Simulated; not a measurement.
Input for Pb(Br)2 anion (Br2Pb), SMILES [Br][Pb][Br] (connectivity only; charge and spin as stated), charge -1, multiplicity 2, PBE/def2-SVPD. Geometry: PBE0-D3(BJ)/def2-SVPD. The spin state was assumed, not searched. The isomer is the one that the SMILES or the coordinates give; other isomers of the formula were not compared. The def2 effective core potentials stand for the cores of Pb; spin–orbit coupling is left out.

Input for the program:
```yaml
crystal:
  periodic: [false, false, false]
  atoms:
    - {symbol: Pb, position_ang: [0.00000000, -0.00000000, 0.79813177]}
    - {symbol: Br, position_ang: [0.00000000, 2.19547737, -0.93495435]}
    - {symbol: Br, position_ang: [0.00000000, -2.19547737, -0.93495436]}
basis:
  gaussian:
    orbitals: def2-SVPD
hamiltonian:
  xc: {name: PBE}
total_charge: -1
magnetization: {spin_polarized: true, initial_magnetization: 1}
```

Output:

```
WARN dft: RAYON_NUM_THREADS=1 ignored (pool sized by the plan → 1); use --threads N
Functional definition: PBE
integrals: 0.06 GiB planned
1221 factors; their error is unknown
mean field: 0.42 GiB planned
mean field evaluation 1: about -145308.6779 eV, gradient 1.5e1 eV
mean field evaluation 2: about -145308.4408 eV, gradient 1.6e1 eV
mean field evaluation 4: about -145309.1998 eV, gradient 5.4e-1 eV
mean field evaluation 8: about -145309.1612 eV, gradient 1.3e-2 eV
mean field evaluation 16: about -145307.4175 eV, gradient 3.0e0 eV
mean field -145309.16121714 eV, -5340.0131806428 hartree, gradient 3.0e-5 eV, S^2 0.752195; 3 other end points of the search recorded, 0 dependent functions left out
reference -145309.16125428 eV, -5340.0131820077 hartree; 47, 46 occupied and 67, 68 virtual orbitals, 1221 factors
Total energy: -145309.16125428 eV, -5340.0131820077 hartree
```

The run converged.

Cost: roughly 7 core-seconds.
